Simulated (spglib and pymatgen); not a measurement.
An unreduced description of a crystal follows.

```yaml
crystal:
  lattice:
    - [-7.34445, -1.22831, -19.53676]
    - [-4.78137, 10.88312, -12.94259]
    - [3.32187, 2.40720, -0.52462]
  atoms:
    - { symbol: K, position: [0.26870, 0.16089, 0.51011] }
    - { symbol: K, position: [0.20530, 0.72429, 0.88331] }
    - { symbol: K, position: [0.70530, 0.83929, 0.26831] }
    - { symbol: K, position: [0.76870, 0.27589, 0.89511] }
    - { symbol: La, position: [0.10350, 0.08889, 0.41691] }
    - { symbol: La, position: [0.87050, 0.91129, 0.36151] }
    - { symbol: La, position: [0.60350, 0.67829, 0.32751] }
    - { symbol: La, position: [0.37050, 0.32189, 0.45091] }
    - { symbol: S, position: [0.63650, 0.52309, 0.01571] }
    - { symbol: S, position: [0.60110, 0.17419, 0.82921] }
    - { symbol: S, position: [0.10110, 0.59779, 0.90561] }
    - { symbol: S, position: [0.33750, 0.47709, 0.76271] }
    - { symbol: S, position: [0.47850, 0.88779, 0.49301] }
    - { symbol: S, position: [0.15820, 0.91699, 0.14351] }
    - { symbol: S, position: [0.13650, 0.17809, 0.86071] }
    - { symbol: S, position: [0.37290, 0.82599, 0.94921] }
    - { symbol: S, position: [0.48700, 0.50009, 0.38921] }
    - { symbol: S, position: [0.83750, 0.82209, 0.91771] }
    - { symbol: S, position: [0.65820, 0.74079, 0.81971] }
    - { symbol: S, position: [0.99550, 0.87079, 0.02701] }
    - { symbol: S, position: [0.87290, 0.40239, 0.87281] }
    - { symbol: S, position: [0.98700, 0.50009, 0.88921] }
    - { symbol: S, position: [0.97850, 0.12939, 0.75141] }
    - { symbol: S, position: [0.49550, 0.11239, 0.28541] }
    - { symbol: S, position: [0.31580, 0.25939, 0.95871] }
    - { symbol: S, position: [0.81580, 0.08319, 0.63491] }
    - { symbol: Sb, position: [0.43450, 0.66879, 0.66801] }
    - { symbol: Sb, position: [0.53950, 0.33139, 0.11041] }
    - { symbol: Sb, position: [0.93450, 0.43639, 0.40041] }
    - { symbol: Sb, position: [0.03950, 0.56379, 0.37801] }
```

Determine the space group and list the independent atoms.

Orthorhombic, point group mmm, Pearson symbol oP30; the primitive cell holds 30 atoms. Sites, in one of the equivalent choices of origin:

Space group Pbam (No. 55); a = 11.3279 Å, b = 17.0795 Å, c = 4.1358 Å, α = β = γ = 90.00°

```csv
atom,site,symmetry,x,y,z
K,4h,..m,0.2183,0.4425,0.5000
La,4h,..m,0.3835,0.2053,0.5000
Sb,4g,..m,0.0525,0.1162,0.0000
S,4g,..m,0.3505,0.3275,0.0000
S,4g,..m,0.3288,0.0881,0.0000
S,2b,..2/m,0.5000,0.5000,0.5000
S,4g,..m,0.0085,0.3792,0.0000
S,4h,..m,0.1141,0.2118,0.5000
```

Structure: Materials Project mp-1223734, relaxed with DFT. Worked out with spglib and pymatgen to 0.01 Å.
